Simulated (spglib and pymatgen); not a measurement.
This cell was written in a non-standard basis with a shifted origin.

```cif
data_Ge4K12Te12
_chemical_formula_sum 'Ge4 K12 Te12'
_space_group_name_H-M_alt 'P 1'
_space_group_IT_number 1
_cell_length_a 13.84402
_cell_length_b 13.84402
_cell_length_c 16.84880
_cell_angle_alpha 141.197
_cell_angle_beta 88.249
_cell_angle_gamma 59.524
loop_
_space_group_symop_operation_xyz
  'x, y, z'
loop_
_atom_site_label
_atom_site_type_symbol
_atom_site_fract_x
_atom_site_fract_y
_atom_site_fract_z
_atom_site_occupancy
Ge1 Ge 0.37964 0.57500 0.85879 1
Ge2 Ge 0.37284 0.58180 0.35879 1
Ge3 Ge 0.15684 0.08380 0.72459 1
Ge4 Ge 0.15004 0.09060 0.22459 1
K1 K 0.76364 0.36180 0.79529 1
K2 K 0.44234 0.97750 0.99729 1
K3 K 0.92214 0.67550 0.79169 1
K4 K 0.61124 0.98640 0.79169 1
K5 K 0.28664 0.83880 0.29529 1
K6 K 0.49834 0.92150 0.49729 1
K7 K 0.03134 0.74410 0.58609 1
K8 K 0.76604 0.30380 0.28809 1
K9 K 0.24304 0.82680 0.78809 1
K10 K 0.08734 0.68810 0.08609 1
K11 K 0.60754 0.99010 0.29169 1
K12 K 0.91844 0.67920 0.29169 1
Te1 Te 0.20044 0.61340 0.29749 1
Te2 Te 0.62654 0.34870 0.61119 1
Te3 Te 0.02774 0.39110 0.79969 1
Te4 Te 0.64174 0.33350 0.11119 1
Te5 Te 0.90314 0.31690 0.47219 1
Te6 Te 0.30714 0.11170 0.29969 1
Te7 Te 0.99584 0.38560 0.28589 1
Te8 Te 0.50194 0.27450 0.28369 1
Te9 Te 0.32924 0.05220 0.78589 1
Te10 Te 0.22254 0.55390 0.78369 1
Te11 Te 0.88794 0.33210 0.97219 1
Te12 Te 0.53384 0.28000 0.79749 1
```

Problem. What is the symmetry of this crystal? Give space group, standard cell and sites.

Solution. Monoclinic, point group 2/m, Pearson symbol mS56; the primitive cell holds 28 atoms. Sites, in one of the equivalent choices of origin:

Space group C2/c (No. 15); a = 16.094 Å, b = 13.744 Å, c = 9.746 Å, α = γ = 90.00°, β = 95.60°

```json
[
 {"atom": "K", "site": "8f", "symmetry": "1", "x": "0.2361", "y": "0.0115", "z": "0.2258"},
 {"atom": "K", "site": "8f", "symmetry": "1", "x": "0.0889", "y": "0.2780", "z": "0.1334"},
 {"atom": "K", "site": "4e", "symmetry": "2", "x": "0.0000", "y": "0.5964", "z": "0.2500"},
 {"atom": "K", "site": "4e", "symmetry": "2", "x": "0.0000", "y": "0.0927", "z": "0.7500"},
 {"atom": "Ge", "site": "8f", "symmetry": "1", "x": "0.1785", "y": "0.7466", "z": "0.0399"},
 {"atom": "Te", "site": "8f", "symmetry": "1", "x": "0.3112", "y": "0.2576", "z": "0.1919"},
 {"atom": "Te", "site": "8f", "symmetry": "1", "x": "0.1081", "y": "0.4167", "z": "0.4604"},
 {"atom": "Te", "site": "8f", "symmetry": "1", "x": "0.0894", "y": "0.1103", "z": "0.4368"}
]
```

Coordinates from mp-27331 of the Materials Project (computed, not measured). By spglib and pymatgen, symprec 0.01 Å.
